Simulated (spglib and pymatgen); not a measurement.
Space group Cmmm (No. 65); a = 6.572 Å, b = 6.688 Å, c = 3.061 Å, α = β = γ = 90.00°

| atom | site | symmetry | x | y | z |
|---|---|---|---|---|---|
| Nb | 2c | mmm | 0.0000 | 0.5000 | 0.5000 |
| V | 2a | mmm | 0.0000 | 0.0000 | 0.0000 |
| O | 4h | 2mm | 0.3036 | 0.5000 | 0.5000 |
| O | 4i | m2m | 0.0000 | 0.3023 | 0.0000 |

Problem. Generate every atomic position in the conventional cell.

Solution. 12 atoms, in fractional coordinates:

```tsv
atom	x	y	z
Nb	0.0000	0.5000	0.5000
Nb	0.5000	0.0000	0.5000
V	0.0000	0.0000	0.0000
V	0.5000	0.5000	0.0000
O	0.1964	0.0000	0.5000
O	0.3036	0.5000	0.5000
O	0.6964	0.5000	0.5000
O	0.8036	0.0000	0.5000
O	0.0000	0.3023	0.0000
O	0.0000	0.6977	0.0000
O	0.5000	0.1977	0.0000
O	0.5000	0.8023	0.0000
```

Structure: Materials Project mp-1101448, relaxed with DFT. Analysis: spglib and pymatgen, 0.01 Å.
